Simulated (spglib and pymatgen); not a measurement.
Simulated powder pattern, Co Kα, λ = 1.79026 Å (kinematic, ideal powder, no thermal factors, no anomalous dispersion; the 14 strongest lines at most, above 1 %, up to 2θ = 90°):

```json
[
 {"2θ (°)": "21.81", "I/Imax (%)": "14"},
 {"2θ (°)": "42.22", "I/Imax (%)": "8.7"},
 {"2θ (°)": "44.21", "I/Imax (%)": "100"},
 {"2θ (°)": "44.47", "I/Imax (%)": "33"},
 {"2θ (°)": "51.59", "I/Imax (%)": "64"},
 {"2θ (°)": "56.66", "I/Imax (%)": "4.0"},
 {"2θ (°)": "68.98", "I/Imax (%)": "2.4"},
 {"2θ (°)": "75.78", "I/Imax (%)": "21"},
 {"2θ (°)": "76.15", "I/Imax (%)": "21"},
 {"2θ (°)": "79.97", "I/Imax (%)": "3.5"}
]
```

Q: To which candidate does the pattern belong?
A. Mg3Au, P6₃cm (No. 185), a = b = 8.0280 Å, c = 8.5093 Å, α = β = 90.00°, γ = 120.00°
B. AgAu, R-3m, hexagonal axes (No. 166), a = b = 2.9152 Å, c = 14.1919 Å, α = β = 90.00°, γ = 120.00°
C. ZrAu4, Pnma (No. 62), a = 5.0794 Å, b = 4.9308 Å, c = 14.4529 Å, α = β = γ = 90.00°
D. CdAu, P31m (No. 157), a = b = 8.2176 Å, c = 5.8304 Å, α = β = 90.00°, γ = 120.00°

A: B, AgAu, R-3m, hexagonal axes (No. 166), a = b = 2.9152 Å, c = 14.1919 Å, α = β = 90.00°, γ = 120.00°

Other candidates: CdAu, DFT-relaxed, Materials Project mp-16886; Mg3Au, DFT-relaxed, Materials Project mp-17783; ZrAu4, DFT-relaxed, Materials Project mp-17813.

Coordinates from mp-1229092 of the Materials Project (computed, not measured). By spglib and pymatgen, symprec 0.01 Å.
